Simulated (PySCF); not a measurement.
B3LYP has the VWN-RPA correlation part, as in Gaussian. 

Z-matrix (Å, degrees):
```
C
H 1 1.0990
O 1 1.4324 2 109.03
H 3 0.9632 1 108.54 2 -65.30
C 1 1.5170 2 108.79 3 115.68
H 5 1.0901 1 110.40 2 -60.48
H 5 1.0911 6 108.64 1 -121.46
H 5 1.0918 6 108.33 7 -117.85
C 1 1.5226 2 108.88 3 -121.34
H 9 1.0918 1 110.23 2 179.97
H 9 1.0921 10 108.60 1 -121.70
H 9 1.0933 10 108.31 11 -116.63
```
Charge 0, multiplicity 1.

Problem. What LUMO, dipole moment and total energy does B3LYP-D3(BJ)/def2-TZVP run with PySCF give?

Solution. 
- LUMO: 0.60 eV
- dipole moment: 1.62 D
- total energy: -5291.39 eV
